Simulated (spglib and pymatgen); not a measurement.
Consider the following.

```yaml
crystal:
  lattice:
    - [7.67299, 0.00000, 0.00000]
    - [0.00000, 9.25698, 2.79756]
    - [0.00000, -9.25698, 2.79756]
  atoms:
    - { symbol: Na, position: [0.75000, 0.00259, 0.66315] }
    - { symbol: Na, position: [0.25000, 0.66315, 0.00259] }
    - { symbol: Nb, position: [0.75000, 0.66727, 0.88723] }
    - { symbol: Nb, position: [0.25000, 0.88723, 0.66727] }
    - { symbol: Cu, position: [0.00000, 0.76126, 0.76126] }
    - { symbol: Cu, position: [0.50000, 0.76126, 0.76126] }
    - { symbol: Cu, position: [0.75000, 0.17089, 0.37903] }
    - { symbol: Cu, position: [0.25000, 0.37903, 0.17089] }
    - { symbol: S, position: [0.75000, 0.82726, 0.23946] }
    - { symbol: S, position: [0.25000, 0.23946, 0.82726] }
    - { symbol: S, position: [0.99259, 0.42484, 0.63294] }
    - { symbol: S, position: [0.00741, 0.63294, 0.42484] }
    - { symbol: S, position: [0.50741, 0.42484, 0.63294] }
    - { symbol: S, position: [0.49259, 0.63294, 0.42484] }
    - { symbol: S, position: [0.25000, 0.01271, 0.00451] }
    - { symbol: S, position: [0.75000, 0.00451, 0.01271] }
```

**Question.** What is the symmetry of this crystal? Give space group, standard cell and sites.

**Answer.** Orthorhombic, point group mm2, Pearson symbol oS32; the primitive cell holds 16 atoms. Sites, in one of the equivalent choices of origin:

Space group Ama2 (No. 40); a = 7.6730 Å, b = 18.5140 Å, c = 5.5951 Å, α = β = γ = 90.00°

```json
[
 {"atom": "Na", "site": "4b", "symmetry": "m..", "x": "0.2500", "y": "0.3303", "z": "0.3329"},
 {"atom": "Nb", "site": "4b", "symmetry": "m..", "x": "0.2500", "y": "0.1100", "z": "0.7773"},
 {"atom": "Cu", "site": "4a", "symmetry": "..2", "x": "0.0000", "y": "0.0000", "z": "0.7613"},
 {"atom": "Cu", "site": "4b", "symmetry": "m..", "x": "0.2500", "y": "0.1041", "z": "0.2750"},
 {"atom": "S", "site": "4b", "symmetry": "m..", "x": "0.2500", "y": "0.2061", "z": "0.0334"},
 {"atom": "S", "site": "8c", "symmetry": "1", "x": "0.0074", "y": "0.1041", "z": "0.5289"},
 {"atom": "S", "site": "4b", "symmetry": "m..", "x": "0.2500", "y": "0.0041", "z": "0.0086"}
]
```

The structure is the DFT-relaxed one (GGA, GGA+U or r2SCAN) of Materials Project entry mp-6181. Analysis: spglib and pymatgen, 0.01 Å.
